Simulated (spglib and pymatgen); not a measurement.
Space group P6₃/mmc (No. 194); a = b = 8.745 Å, c = 9.486 Å, α = β = 90.00°, γ = 120.00°

| atom | site | symmetry | x | y | z |
|---|---|---|---|---|---|
| Ho | 6h | mm2 | 0.1929 | 0.3857 | 0.2500 |
| Al | 4f | 3m. | 0.3333 | 0.6667 | 0.0114 |
| Al | 12k | .m. | 0.3251 | 0.1626 | 0.0772 |
| Al | 6h | mm2 | 0.5612 | 0.1224 | 0.2500 |
| Al | 2b | -6m2 | 0.0000 | 0.0000 | 0.2500 |
| Ru | 6g | .2/m. | 0.5000 | 0.5000 | 0.5000 |
| Ru | 2a | -3m. | 0.0000 | 0.0000 | 0.0000 |

Q: How many optical modes are there at Γ, of which symmetry, and which show in IR and Raman spectra?

A: Point group 6/mmm, 38 atoms in the primitive cell, 114 modes. Γ = 5A1g + 3A2g + 6B1g + B2g + 6E1g + 9E2g + 2A1u + 9A2u + 4B1u + 8B2u + 13E1u + 10E2u. Acoustic: A2u + E1u. IR active: 8A2u + 12E1u. Raman active: 5A1g + 6E1g + 9E2g. Silent: 3A2g + 6B1g + B2g + 2A1u + 4B1u + 8B2u + 10E2u. (Labels as in phonopy's character tables, standard setting.)

Coordinates from mp-1212260 of the Materials Project (computed, not measured). By spglib and pymatgen, symprec 0.01 Å.
